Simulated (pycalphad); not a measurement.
All values are pycalphad results on the COST 507 light-alloy database (1999) (1 atm), not direct measurements. The database dates from 1999; later assessments differ in places, in temperatures and in the compounds included. Kinetics are ignored, which matters at the lower temperatures.

**Question.** How does the equilibrium phase assembly of Ti-9.64Nb (at.%) change on cooling from 2850 K to 525 K?

**Answer.** 
```tsv
T (K)	phases above	phases below
1976.7	LIQUID	BCC_A2 + LIQUID
1965.7	BCC_A2 + LIQUID	BCC_A2
1021.0	BCC_A2	BCC_A2 + HCP_A3
```
Changes were sought between steps of 75 K, so a narrower field can be missed.

BCC_A2 is bcc; HCP_A3 is hcp.
